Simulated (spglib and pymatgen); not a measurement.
## CuI in Cmcm

Space group Cmcm (No. 63); a = 7.466 Å, b = 7.422 Å, c = 4.307 Å, α = β = γ = 90.00°

```
atom  site  symmetry       x       y       z
----  ----  --------  ------  ------  ------
Cu      4c       m2m  0.0000  0.4204  0.2500
I       4c       m2m  0.0000  0.2300  0.7500
```

Task: Decompose the zone-centre vibrations into irreducible representations and say which are IR or Raman active.

Result: Point group mmm, 4 atoms in the primitive cell, 12 modes. Γ = 2Ag + 2B1g + 2B3g + 2B1u + 2B2u + 2B3u. Acoustic: B1u + B2u + B3u. IR active: B1u + B2u + B3u. Raman active: 2Ag + 2B1g + 2B3g. Silent: none. (Labels as in phonopy's character tables, standard setting.)

The structure is the DFT-relaxed one (GGA, GGA+U or r2SCAN) of Materials Project entry mp-1007922. (spglib and pymatgen; tolerance 0.01 Å.)
